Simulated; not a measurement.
Reaction: C2H5O2+ (SMILES C(C)(=[OH+])O) → C2H5O2+ (SMILES COC=[OH+])
Each species at its own B3LYP-D3(BJ)/def2-TZVP minimum, one conformer.

Total energies in hartree. UHF or UKS for unpaired electrons; spin-orbit terms are left out. Cores are frozen in correlated methods. No relativity.

```tsv
species	HF/cc-pVTZ	CCSD(T)/cc-pVTZ	HF/cc-pVQZ	CCSD(T)/cc-pVQZ	CCSD(T)/cc-pVDZ	CCSDT(Q)/cc-pVDZ
1: C2H5O2+ (SMILES CC(O)=[OH+])	-228.22558	-229.06721	-228.24218	-229.13632	-228.83525	-228.83758
2: C2H5O2+ (SMILES COC=[OH+])	-228.19857	-229.03930	-228.21506	-229.10782	-228.80740	-228.80983
```

Question: Work out the isomerisation energy (electronic) in kcal/mol: take Hartree-Fock from cc-pVQZ, extrapolate the CCSD(T) correlation energy as X^-3 (X = 3, 4), and add CCSDT(Q) - CCSD(T) in cc-pVDZ. 1 hartree = 627.51 kcal/mol.

Answer: 
Species 1: correlation (64·(-0.89414) - 27·(-0.84163))/37 = -0.93246; step -0.00233; E1 = -228.24218 + (-0.93246) + (-0.00233) = -229.17697
Species 2: correlation (64·(-0.89276) - 27·(-0.84073))/37 = -0.93073; step -0.00243; E2 = -228.21506 + (-0.93073) + (-0.00243) = -229.14822
-1·E1 +1·E2 = 0.02875 hartree = 18.0 kcal/mol.
